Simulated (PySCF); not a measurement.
Calculation: PBE-D3(BJ)/def2-TZVP // r2SCAN-D4/def2-SVP (PySCF). Isolated molecules, 0 K electronic values unless said otherwise. 

Reference species: [W(F)(CH3)5] (neutral, multiplicity 1).

| Quantity | Value |
|---|---|
| HOMO–LUMO gap | 2.94 eV |
| charge on the central atom (Mulliken) | 0.98 e |
| HOMO | -6.22 eV |

After one change: the HOMO–LUMO gap goes up by 2.45 eV; the charge on the central atom (Mulliken) increases by 0.56 e; the HOMO drops by 4.43 eV.

### Question
Name the change that produced these shifts. The new species is one of these.
A) [W(F)5(CH3)]
B) [W(F)2(CH3)4]
C) [W(F)3(CH3)3]
D) [W(F)6]

### Answer
D, [W(F)6]
